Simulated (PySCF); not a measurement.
ReO2F, SMILES [O]=[Re](=[O])[F] (connectivity only; charge and spin as stated), neutral, multiplicity 3.

Geometry: B3LYP-D3(BJ)/def2-TZVP. The multiplicity is an assumed one; other spin states were not compared. The def2 effective core potentials stand for the cores of Re; spin–orbit coupling is left out.

Calculation: TDA-M06-2X/def2-SVPD in PySCF 2.14.0.

Vertical excitations. 

Computed excitation energies, oscillator strengths and character:
| state | energy (eV) | λ (nm) | f | main pairs |
|---|---|---|---|---|
| root 1 | 1.50 | 825 | 0.003 | α HOMO→LUMO 95 % |
| root 2 | 2.78 | 446 | 0.001 | β HOMO→LUMO 99 % |
| root 3 | 2.90 | 428 | 0.000 | α HOMO−1→LUMO 97 % |
| root 4 | 3.44 | 360 | 0.001 | α HOMO→LUMO+1 83 % |
| root 5 | 3.66 | 339 | 0.003 | β HOMO−2→LUMO 96 % |
| root 6 | 3.76 | 330 | 0.000 | α HOMO−2→LUMO 78 %, β HOMO−1→LUMO 16 % |
| root 7 | 3.85 | 322 | 0.008 | α HOMO−2→LUMO 15 %, β HOMO−1→LUMO 74 % |
| root 8 | 4.00 | 310 | 0.000 | α HOMO→LUMO+2 94 % |
| root 9 | 4.60 | 270 | 0.001 | β HOMO−3→LUMO 93 % |
| root 10 | 4.64 | 267 | 0.000 | α HOMO−3→LUMO 36 %, β HOMO→LUMO+1 42 %, β HOMO−2→LUMO+2 7 % |
Unrestricted roots are not spin-pure.
